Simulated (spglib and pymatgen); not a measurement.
## Cs$_{2}$TlAsI$_{6}$: one structure

Space group Fm-3m (No. 225); a = b = c = 12.4179 Å, α = β = γ = 90.00°

```csv
atom,site,symmetry,x,y,z
Cs,8c,-43m,0.2500,0.2500,0.2500
Tl,4b,m-3m,0.5000,0.5000,0.5000
As,4a,m-3m,0.0000,0.0000,0.0000
I,24e,4m.m,0.0000,0.0000,0.2327
```

Which reflections appear in the electron diffraction pattern down [100]?

one of each Friedel pair, out to 0.48 1/Å (kinematic intensities, thin crystal, no double diffraction; above 0.5 % of the strongest):

```tsv
hkl	g (1/Å)	d (Å)	I (%)
020	0.161	6.209	3.5
002	0.161	6.209	3.5
022	0.228	4.390	6.3
0 2 -2	0.228	4.390	6.3
040	0.322	3.104	100
004	0.322	3.104	100
042	0.360	2.777	2.1
0 4 -2	0.360	2.777	2.1
024	0.360	2.777	2.1
0 2 -4	0.360	2.777	2.1
044	0.456	2.195	57
0 4 -4	0.456	2.195	57
060	0.483	2.070	2.6
006	0.483	2.070	2.6
```

Coordinates from mp-1112544 of the Materials Project (computed, not measured). Worked out with spglib and pymatgen to 0.01 Å.
